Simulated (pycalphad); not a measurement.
CALPHAD calculation (pycalphad, COST 507 light-alloy database (1999)), 1 atm. The database dates from 1999; later assessments differ in places, in temperatures and in the compounds included. Kinetics are ignored, which matters at the lower temperatures.

# Cu-0.75Fe (at.%): equilibrium cooling sequence

| T (K) | phases above | phases below |
|---|---|---|
| 1361.2 | LIQUID | FCC_A1 + LIQUID |
| 1360.2 | FCC_A1 + LIQUID | FCC_A1 |
| 1038.0 | FCC_A1 | BCC_A2 + FCC_A1 |

Changes were sought between steps of 50 K, so a narrower field can be missed.

FCC_A1 is fcc; BCC_A2 is bcc.
